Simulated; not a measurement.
## 2H-ScI2 monolayer in a perpendicular field

Wanted: the out-of-plane response of the 2H-ScI2 monolayer. A positive field points along +c.

Method: plane-wave DFT, PBE-D3(BJ), built-in PAW (set soft_1); PAW set soft_1.

**1. Starting point**

The cell holds 3 atoms: 2 I and 1 Sc. Its edges and angles: a = 3.988 Å, b = 3.988 Å, c = 38.824 Å, α = 90.0°, β = 90.0°, γ = 120.0°. Vacuum lies along c.

As a file:

```cif
data_structure
_symmetry_space_group_name_H-M 'P 1'
_symmetry_Int_Tables_number 1
_cell_length_a 3.9877
_cell_length_b 3.9877
_cell_length_c 38.8243
_cell_angle_alpha 90.000
_cell_angle_beta 90.000
_cell_angle_gamma 120.000
_cell_volume 534.67
loop_
_atom_site_label
_atom_site_type_symbol
_atom_site_fract_x
_atom_site_fract_y
_atom_site_fract_z
_atom_site_occupancy
I1 I 0.33333 0.66667 0.44946 1
Sc2 Sc 0.00000 0.00000 0.50000 1
I3 I 0.33333 0.66667 0.55054 1
```

**2. Relaxing the slab**

The starting cell is a guess, so the in-plane lattice and the atoms are relaxed first, with the slab cut off from its images along the normal.

File input.yaml:

```yaml
crystal:
  lattice:
    - [3.98772, 0.0, 0.0]
    - [-1.99386, 3.4534668232, 0.0]
    - [0.0, 0.0, 38.824277292]
  atoms:
    - { symbol: I, position: [0.3333333333, 0.6666666667, 0.4494610387] }
    - { symbol: Sc, position: [0.0, 0.0, 0.5], spin: 1.0 }
    - { symbol: I, position: [0.3333333333, 0.6666666667, 0.5505389613] }
  periodic: [true, true, false]
magnetization:
  spin_polarized: true
kpoints:
  mp_grid: { grid: [12, 12, 1] }
hamiltonian:
  xc: pbe
  dispersion: d3bj
  pseudopotentials: { kind: paw, paw: { folder: soft_1 } }
scf:
  occupations: { method: fermi_dirac, width: 0.05 }
  convergence: { dr2_threshold: 1.0e-09 }
relax:
  f_tol: 0.004
  max_steps: 90
  cell: {}
output:
  write_potential: true
  write_density: true
  volumetric_format: npy
```

The run is started by

```sh
$ dft run input.yaml --threads 2 --pin off --max-ram 3072MiB --backend cpu --events-out ev --progress --plain --runs-dir out
```

Numbers of over 12 decimals in the logs are rounded to 6 here.

The log of the run:

```text
Warning: relax.cell: scf.convergence.dr2_threshold = 1e-9 eV is looser than the 1.54730499599e-10 eV advised for a relaxation that steers and ends on the stress (1e-10 eV for each atom of the cell: 3, times the square of relax.cell.stress_2d_tol = 0.05 N/m over 13.9 Å (the atoms' height at the walk's start and 5 Å past either face), 3.591e-2 GPa, over a crystal's default 0.05). What an SCF threshold leaves in a stress goes as its square root, and in the free energy as the threshold itself, and one threshold admits the most on a small cell: [figures from the program's tests cut] Set scf.convergence.dr2_threshold to 1.54730499599e-10 eV or tighter. [rest of the remark cut]
Engine: dft, aarch64-unknown-linux-gnu
Pseudopotentials: kind: paw
Pseudopotential: I, paw, valence charge 17, recommended cutoff 420 eV (normal), soft_1/I.paw
Pseudopotential: Sc, paw, valence charge 11, recommended cutoff 420 eV (normal), soft_1/Sc.paw
Functional definition: PBE
  parameter kappa = 0.804
  parameter beta = 0.066725
  exchange = pbe_x(kappa = kappa, mu = beta*pi^2/3)
  correlation = pbe_c(beta = beta)
Crystal: 3 atoms, lattice volume = 534.667 Å³
Basis set: ecut = 420 eV, 10521 PW (Γ), exchange–correlation on 54×54×540 points (8 copies of the dense FFT grid, shifted against one another)
Bands: 28, of which v1, the nominal top of the filled ones, is band 23 counted from 1 (22 counted from 0)
Symmetry: 12 space group operations
Space group: P-6m2 (ITA 187), of the structure as read, at distance tolerance 8.1e-5 Å
Magnetic group: BNS 187.209 (UNI 1439), of the structure as read, at distance tolerance 8.1e-5 Å
k-points: 19 of 144 (time reversal used)
Non-local potential: I, projectors of the file, l = 0: 2, l = 1: 2, l = 2: 2, l = 3: 1
Non-local potential: Sc, projectors of the file, l = 0: 3, l = 1: 2, l = 2: 3, l = 3: 1
PAW form: soft (Blöchl's): semilocal exchange-correlation on the pseudo side does not see the compensation charge
PAW one-centre angular grid: I, 590 points (default); XC on 64 Gauss nodes
PAW one-centre angular grid: Sc, 590 points (default); XC on 64 Gauss nodes
Initial density: superposition of atomic densities (neutral atoms: chi_scale 0, normalization atom)
Starting moments: Σ|m| = 1 μB on 1 of 3 sites
Initial wavefunctions: pseudopotential atomic-orbital guess
Functional: x = pbe(κ = 0.804, μ = 0.219515), c = pbe(β = 0.066725)
iter 1 solved again at ethr=1.12e-3 eV; its pass at ethr=3.10e-3 eV (dr2=5.05e-1 eV) is discarded
SCF iter   1: F=—  HF=-17165.879143 eV  |F-HF|=—  |Δ(HF+E_count)|=         —  Δρ=4.95e-3 (↑4.95e-3 ↓4.10e-3)  dr2=5.21e-1  dr2_m=5.51e-2  M=0.863 μB ∫|m|=0.927 μB  β_m=0.30  ethr=1.12e-3  ⟨swp⟩=1.7  Hψ=8665  notcnv=0
Mixer restart at iter 1: flushing history
preconditioner: auto → LDOS  [metal: Δε(μ)=0.024 eV  Ē_g=7.759 eV  σ=0.050 eV  W_gap=0.12  n_scr=22 (ndim 8)  ℏωp=6.5 eV  f_vac=0.788  D(μ)=1.52/eV (n_scr^D=8)]
spin=Collinear: LDOS preconditioning applied to the charge; magnetization (m = ρ↑ − ρ↓) channel mixes plain (no charge-response kernel on spin).
SCF iter   2: F=—  HF=-17165.887928 eV  |F-HF|=—  |Δ(HF+E_count)|=   8.79e-3  Δρ=3.65e-3 (↑3.65e-3 ↓2.56e-3)  dr2=1.00e-1  dr2_m=2.96e-2  M=0.898 μB ∫|m|=0.955 μB  β_m=0.43  ethr=1.12e-3  ⟨swp⟩=3.4  Hψ=1865  notcnv=0
SCF iter   3: F=—  HF=-17165.961808 eV  |F-HF|=—  |Δ(HF+E_count)|=         —  Δρ=2.06e-3 (↑2.06e-3 ↓1.17e-3)  dr2=2.61e-2  dr2_m=8.72e-3  M=0.900 μB ∫|m|=0.942 μB  β_m=0.43  ethr=2.23e-4  ⟨swp⟩=4.5  Hψ=2078  notcnv=0  defer=2
SCF iter   4: F=—  HF=-17165.966336 eV  |F-HF|=—  |Δ(HF+E_count)|=   4.53e-3  Δρ=1.06e-3 (↑1.06e-3 ↓7.54e-4)  dr2=9.91e-3  dr2_m=2.28e-3  M=0.942 μB ∫|m|=0.986 μB  β_m=0.67  ethr=5.81e-5  ⟨swp⟩=2.3  Hψ=1478  notcnv=0  defer=3
SCF iter   5: F=—  HF=-17165.974435 eV  |F-HF|=—  |Δ(HF+E_count)|=   8.10e-3  Δρ=2.37e-4 (↑1.73e-4 ↓2.37e-4)  dr2=2.21e-4  dr2_m=1.37e-4  M=0.981 μB ∫|m|=1.035 μB  β_m=0.83  ethr=2.20e-5  ⟨swp⟩=3.1  Hψ=2267  notcnv=0  defer=4
SCF iter   6: F=—  HF=-17165.975235 eV  |F-HF|=—  |Δ(HF+E_count)|=   8.00e-4  Δρ=5.31e-5 (↑3.97e-5 ↓5.31e-5)  dr2=1.53e-5  dr2_m=6.77e-6  M=0.986 μB ∫|m|=1.043 μB  β_m=0.75  ethr=4.91e-7  ⟨swp⟩=3.2  Hψ=2351  notcnv=0  defer=4
SCF iter   7: F=—  HF=-17165.975244 eV  |F-HF|=—  |Δ(HF+E_count)|=   8.62e-6  Δρ=1.66e-5 (↑1.45e-5 ↓1.66e-5)  dr2=4.19e-7  dr2_m=1.08e-6  M=0.986 μB ∫|m|=1.044 μB  β_m=0.85  ethr=3.39e-8  ⟨swp⟩=3.0  Hψ=2196  notcnv=0  defer=4
SCF iter   8: F=—  HF=-17165.975246 eV  |F-HF|=—  |Δ(HF+E_count)|=   2.04e-6  Δρ=3.53e-6 (↑3.53e-6 ↓3.16e-6)  dr2=5.44e-8  dr2_m=4.06e-8  M=0.986 μB ∫|m|=1.044 μB  β_m=0.90  ethr=9.30e-10  ⟨swp⟩=3.8  Hψ=2341  notcnv=0  defer=4
SCF iter   9: F=—  HF=-17165.975246 eV  |F-HF|=—  |Δ(HF+E_count)|=   1.26e-7  Δρ=9.48e-7 (↑9.48e-7 ↓6.55e-7)  dr2=1.08e-8  dr2_m=7.90e-10  M=0.986 μB ∫|m|=1.045 μB  β_m=0.78  ethr=1.21e-10  ⟨swp⟩=3.0  Hψ=2293  notcnv=0  defer=4
SCF iter  10: F=—  HF=-17165.975246 eV  |F-HF|=—  |Δ(HF+E_count)|=   1.04e-9  Δρ=1.73e-7 (↑1.38e-7 ↓1.73e-7)  dr2=1.00e-10  dr2_m=9.92e-11  M=0.986 μB ∫|m|=1.045 μB  β_m=0.88  ethr=2.41e-11  ⟨swp⟩=3.0  Hψ=2216  notcnv=0  defer=4
SCF iter  11: F=-17165.975246 eV  HF=-17165.975246 eV  |F-HF|=3.13e-10  |Δ(HF+E_count)|=   1.65e-9  Δρ=7.31e-8 (↑7.31e-8 ↓4.59e-8)  dr2=1.84e-10  dr2_m=8.23e-12  M=0.986 μB ∫|m|=1.045 μB  ethr=1.00e-12  ⟨swp⟩=7.2  Hψ=6985  notcnv=0
SCF 1 converged in 11 iterations: F = -17165.975246 eV  dr2 = 1.84e-10
  greatest PAW one-centre occupation: 0.999 electrons in one spin orbital (limit 2), on the I atom at site 0 (counted from 0), in its partial waves of l = 2
relax step   1: F+E_penalty+E_count = -17165.97524567 eV  Δ(F+E_penalty+E_count) = +0.000e0 eV  max|allowed force component| = 4.704e-1 eV/Å  Δτ_max = 0.0000 Å  P = -1.585 N/m  Ω = 534.667 Å³  fix = [c, alpha, beta]  reactions: c +0.000 N/m  (11 SCF iters, accepted)
Crystal: 3 atoms, lattice volume = 529.045 Å³
Basis set: ecut = 420 eV, 10449 PW (Γ), exchange–correlation on 54×54×540 points (8 copies of the dense FFT grid, shifted against one another)
Initial density: handed on by an earlier stage of this run
Starting moments: Σ|m| = 1 μB on 1 of 3 sites; this step starts from the density that it was given
Initial wavefunctions: those handed on with the density
iter 1 solved again at ethr=1.47e-4 eV; its pass at ethr=3.10e-3 eV (dr2=6.63e-2 eV) is discarded
SCF iter   1: F=—  HF=-17166.014945 eV  |F-HF|=—  |Δ(HF+E_count)|=         —  Δρ=1.34e-3 (↑1.13e-3 ↓1.34e-3)  dr2=7.68e-2  dr2_m=5.07e-4  M=0.941 μB ∫|m|=1.000 μB  β_m=0.30  ethr=1.47e-4  ⟨swp⟩=2.2  Hψ=7915  notcnv=0
[...]
SCF iter   7: F=—  HF=-17166.030484 eV  |F-HF|=—  |Δ(HF+E_count)|=   2.71e-7  Δρ=8.73e-7 (↑8.60e-7 ↓8.73e-7)  dr2=3.45e-9  dr2_m=2.53e-9  M=0.964 μB ∫|m|=1.018 μB  β_m=0.88  ethr=7.45e-11  ⟨swp⟩=3.9  Hψ=2336  notcnv=0
SCF iter   8: F=—  HF=-17166.030484 eV  |F-HF|=—  |Δ(HF+E_count)|=   2.78e-8  Δρ=2.05e-7 (↑2.05e-7 ↓1.45e-7)  dr2=4.56e-10  dr2_m=3.31e-11  M=0.964 μB ∫|m|=1.018 μB  β_m=0.79  ethr=7.67e-12  ⟨swp⟩=3.4  Hψ=2360  notcnv=0
SCF iter   9: F=-17166.030484 eV  HF=-17166.030484 eV  |F-HF|=7.28e-10  |Δ(HF+E_count)|=  2.80e-10  Δρ=4.70e-8 (↑4.70e-8 ↓4.70e-8)  dr2=2.58e-11  dr2_m=5.08e-12  M=0.964 μB ∫|m|=1.018 μB  ethr=1.01e-12  ⟨swp⟩=7.7  Hψ=6767  notcnv=0
SCF 3 converged in 9 iterations: F = -17166.030484 eV  dr2 = 2.58e-11
relax step   3: F+E_penalty+E_count = -17166.03048429 eV  Δ(F+E_penalty+E_count) = -1.931e-2 eV  max|allowed force component| = 7.930e-3 eV/Å  Δτ_max = 0.0517 Å  P = -0.417 N/m  Ω = 521.707 Å³  energy of the carried Pulay correction = +1.642e-4 eV  fix = [c, alpha, beta]  reactions: c +0.000 N/m  (9 SCF iters, accepted)
[...]
relax step   4: F+E_penalty+E_count = -17166.03284742 eV  Δ(F+E_penalty+E_count) = -2.363e-3 eV  max|allowed force component| = 1.331e-2 eV/Å  Δτ_max = 0.0066 Å  P = -0.115 N/m  Ω = 516.056 Å³  energy of the carried Pulay correction = +2.371e-4 eV  fix = [c, alpha, beta]  reactions: c +0.000 N/m  (7 SCF iters, accepted)
[...]
relax step   5: F+E_penalty+E_count = -17166.03303580 eV  Δ(F+E_penalty+E_count) = -1.884e-4 eV  max|allowed force component| = 1.310e-3 eV/Å  Δτ_max = 0.0001 Å  P = +0.001 N/m  Ω = 514.274 Å³  energy of the carried Pulay correction = +2.602e-4 eV  fix = [c, alpha, beta]  reactions: c +0.000 N/m  (8 SCF iters, accepted)
Initial wavefunctions: pseudopotential atomic-orbital guess (no wavefunctions were taken with the density)
iter 1 solved again at ethr=6.22e-7 eV; its pass at ethr=3.10e-3 eV (dr2=2.80e-4 eV) is discarded
SCF iter   1: F=—  HF=-17166.032727 eV  |F-HF|=—  |Δ(HF+E_count)|=         —  Δρ=6.94e-6 (↑6.77e-6 ↓6.94e-6)  dr2=2.74e-7  dr2_m=6.87e-9  M=0.963 μB ∫|m|=1.016 μB  β_m=0.65  ethr=6.22e-7  ⟨swp⟩=5.7  Hψ=11176  notcnv=0
eigensolver tolerance schedule: the retry pair's looser diagonalisation over-reported the residual by 1021.20 of it (diagonalisation noise at 0.26 of the residual, at the tolerance the schedule requests for it); recorded, not acted on — ethr = c·dr2/N_el stays at c = 1.0e-1
preconditioner: auto → LDOS  [metal: Δε(μ)=0.048 eV  Ē_g=8.097 eV  σ=0.050 eV  W_gap=0.23  n_scr=18 (ndim 8)  ℏωp=6.8 eV  f_vac=0.795  D(μ)=0.58/eV (n_scr^D=4)]
spin=Collinear: LDOS preconditioning applied to the charge; magnetization (m = ρ↑ − ρ↓) channel mixes plain (no charge-response kernel on spin).
SCF iter   2: F=—  HF=-17166.032743 eV  |F-HF|=—  |Δ(HF+E_count)|=   1.63e-5  Δρ=2.42e-6 (↑2.42e-6 ↓2.37e-6)  dr2=1.54e-7  dr2_m=1.32e-9  M=0.963 μB ∫|m|=1.016 μB  β_m=0.45  ethr=6.08e-10  ⟨swp⟩=4.6  Hψ=2787  notcnv=0
SCF iter   3: F=—  HF=-17166.032743 eV  |F-HF|=—  |Δ(HF+E_count)|=   8.96e-9  Δρ=1.70e-6 (↑1.70e-6 ↓1.67e-6)  dr2=1.25e-8  dr2_m=6.55e-10  M=0.963 μB ∫|m|=1.016 μB  β_m=0.50  ethr=3.43e-10  ⟨swp⟩=3.8  Hψ=2174  notcnv=0
SCF iter   4: F=—  HF=-17166.032743 eV  |F-HF|=—  |Δ(HF+E_count)|=   3.79e-8  Δρ=6.08e-7 (↑6.08e-7 ↓6.08e-7)  dr2=1.98e-9  dr2_m=7.91e-11  M=0.963 μB ∫|m|=1.016 μB  β_m=0.62  ethr=2.78e-11  ⟨swp⟩=3.5  Hψ=1913  notcnv=0
SCF iter   5: F=-17166.032743 eV  HF=-17166.032743 eV  |F-HF|=1.28e-9  |Δ(HF+E_count)|=   1.03e-8  Δρ=1.05e-7 (↑1.05e-7 ↓1.04e-7)  dr2=7.54e-11  dr2_m=4.35e-12  M=0.963 μB ∫|m|=1.016 μB  ethr=2.22e-12  ⟨swp⟩=12.6  Hψ=8307  notcnv=0
SCF 6 converged in 5 iterations: F = -17166.032743 eV  dr2 = 7.54e-11
relax step   6: F+E_penalty+E_count = -17166.03274339 eV  Δ(F+E_penalty+E_count) = +2.924e-4 eV  max|allowed force component| = 1.257e-3 eV/Å  Δτ_max = 0.0000 Å  P = +0.002 N/m  Ω = 514.274 Å³  fix = [c, alpha, beta]  reactions: c +0.000 N/m  stress off target by 2.39e-3 N/m on what of the cell is left free  SCF on the basis re-selected at this cell (its energy is not comparable with the rows above)  (5 SCF iters)
basis re-selected at this cell: Δ(F+E_penalty+E_count) = +2.924e-4 eV, ΔP = +0.001 N/m vs the last step (what re-selecting the basis moved, of the pressure what is left beyond the Pulay correction that the steps carried, after the strain that the cell walked since its last selection, with what the two solves' SCF thresholds leave and, on support functions, any second-order correction that the steps lacked; it is no m [...]
WARN: The output density's exchange-correlation potential varies sharply where the density is thin. Do not read a vacuum level from v_tot or v_xc, or from such a field of the output density. On a cell that repeats whose density bears no net charge and no dipole along the vacuum's axis use v_es (v_loc + v_h of the components); under efield.dipole_correction with no amplitude use v_es + v_field, which holds any externa [...]
SCF converged after 5 iterations
Magnetization: 0.9635 μB (22.9817 up, 22.0183 down)
Absolute magnetization: 1.0173 μB (∫|ρ↑−ρ↓|, with the PAW one-centre terms)
Spin contamination: 0.0046 ħ² per cell (⟨S²⟩ above its minimum at these occupations)
Per-site moments (μB) at R_I (Å): [(-0.000743429, 1.217432), (0.557925, 1.217432), (-0.000743429, 1.217432)]
Free energy (F): -17166.032743 eV
Harris-Foulkes:  -17166.032743 eV  (|F-HF|=1.28e-9)
Internal energy: -17166.027383 eV  (E = F + TS)
E sigma→0 (E₀):  -17166.030063 eV
Entropy (-TS):   -0.005360 eV (-1.787 meV/atom)
Fermi energy:    -3.687730 eV
--- Per-component energies (eV) ---
  E_band       = -1471.256587
  E_kinetic    = 527.896378
  E_local      = -111672.534307  (includes V_loc(G=0)·N_el)
  E_nonlocal   = 374.801032
  E_hartree    = 55229.811676
  E_xc         = -302.503815
  E_vxc        = -328.758425  (∫ρ·V_xc dr)
  E_paw        = -10559.422722  (= ΣΔE_a)
  E_vpaw       = -832.280201  (= ΣTr[D̂ρ^β])
  E_aug_tail   = -0.004937  (compensation charges beyond the density's cutoff)
  E_ewald      = 49236.759761
  E_disp       = -0.830448  (pairwise vdW)
  E_smearing   = -0.005360  (= −TS)
  E_closure    = -0.000000  (closes the sum)
  Σ components = -17166.032743   (vs F -17166.032743, Δ=0.00e0)
--- Forces (eV/Å), atoms counted from 1 ---
  atom   1  I     -0.00000000    -0.00000000     0.00125735
  atom   2  Sc    -0.00000000     0.00000000     0.00000000
  atom   3  I     -0.00000000    -0.00000000    -0.00125735
  max |Σ_I F_I| component: 9.25e-18 eV/Å
--- 2D stress c σ (N/m, compression-positive) ---
        0.002395       0.000000       0.000000
        0.000000       0.002395       0.000000
        0.000000       0.000000       0.000000
  P = ½ c Tr σ = 0.0024 N/m
--- Band table (eV; the first three rows and the last of 38) ---
  k-point 0 ↑: bands = [... 19 lower, -6.4905, -6.0678, -6.0678, -3.7638, -2.6497, -2.6497, -2.4106, -2.4106, ... 1 higher]
  k-point 1 ↑: bands = [... 19 lower, -6.5119, -6.3333, -6.1598, -3.7890, -2.7194, -2.6543, -2.4420, -2.3294, ... 1 higher]
  k-point 2 ↑: bands = [... 19 lower, -6.9359, -6.5734, -6.3877, -3.9102, -2.7836, -2.6414, -2.4245, -2.1383, ... 1 higher]
  k-point 18 ↓: bands = [... 19 lower, -8.2823, -8.2068, -6.9299, -2.8114, -1.9053, -1.8583, -1.3761, -1.1906, ... 1 higher]
  the weakly bound empty levels are not read free of the cell's end (no_gap_told)
--- Relaxed structure (5 steps of the walk, 5 accepted, 1 SCFs on fresh bases) ---
  F+E_penalty+E_count = -17166.03274339 eV   max|allowed force component| = 1.257e-3 eV/Å   (the final SCF, on the basis selected at the relaxed cell)
  cell:  # Å, volume = 514.2738 Å³
    - [3.910931, 0.0, 0.0]
    - [-1.955466, 3.386966, 0.0]
    - [0.0, 0.0, 38.824277292]
  atoms:
    - { symbol: I, position: [0.333333, 0.666667, 0.451048] }
    - { symbol: Sc, position: [0, -2.878355989888597e-17, 0.5] }
    - { symbol: I, position: [0.333333, 0.666667, 0.548952] }
```

Elapsed: 2.3 min, on 2 threads of Arm Neoverse V2, shared host; peak memory 0.99 GiB.

Step by step:

```
step  energy less that of the first step (eV)  largest force component (eV/Å)  volume (Å³)
   1                                   0.0000                          0.4704       534.67
   2                                  -0.0359                          0.2858       529.05
   3                                  -0.0552                          0.0079       521.71
   4                                  -0.0576                          0.0133       516.06
   5                                  -0.0578                          0.0013       514.27
  6*                                  -0.0575                          0.0013       514.27
```

Relaxation steps marked * repeat the geometry before them on a plane-wave basis chosen anew for their cell, so energy and pressure can jump there.

The run keeps the 12 symmetry operations that it works with, so distortions that break them were not tested.

```
cell as run  before  after  change
      a (Å)   3.988  3.911  -1.9 %
      b (Å)   3.988  3.911  -1.9 %
```

The atoms that moved most (Å, along periodic axes as changes of fractional coordinates times the final cell, across vacuum about the mean position):

```
atom     dx     dy      dz  length
  I3  0.000  0.000  -0.062   0.062
  I1  0.000  0.000   0.062   0.062
```

Final coordinates:

```xyz
3
Lattice="3.9109 0.0000 0.0000 -1.9555 3.3870 0.0000 0.0000 0.0000 38.8243" Properties=species:S:1:pos:R:3
I     0.0000    2.2580   17.5116
Sc    0.0000    0.0000   19.4121
I     0.0000    2.2580   21.3127
```

Numbers from this step:

```yaml
energy_at_zero_smearing: -17166.0301 eV
total_moment: 0.9635 μB
site_moments: -7.43e-4, 0.5579, -7.43e-4 μB
```

Site moment by atom:

```
atom  site moment (μB)
  I1            -0.001
 Sc2             0.558
  I3            -0.001
```

The lattice constant a goes from 3.988 to 3.911 Å.

[end of part 1 of 2]

[Logs are printed without paths, hosts, clocks, repeated set-up lines and the standing remarks that a program may print on its own settings, such as how far it seeks lower states.]

[Hosts, paths, dates, database ids (printed as entryN), source tags and the programs' standing remarks are cut or masked in the printed files.]

[Maps of the electrostatic potential energy from the program leave out the sawtooth potential of an applied field or a dipole correction, so their vacuum need not be flat; planar profiles and work functions include it.]
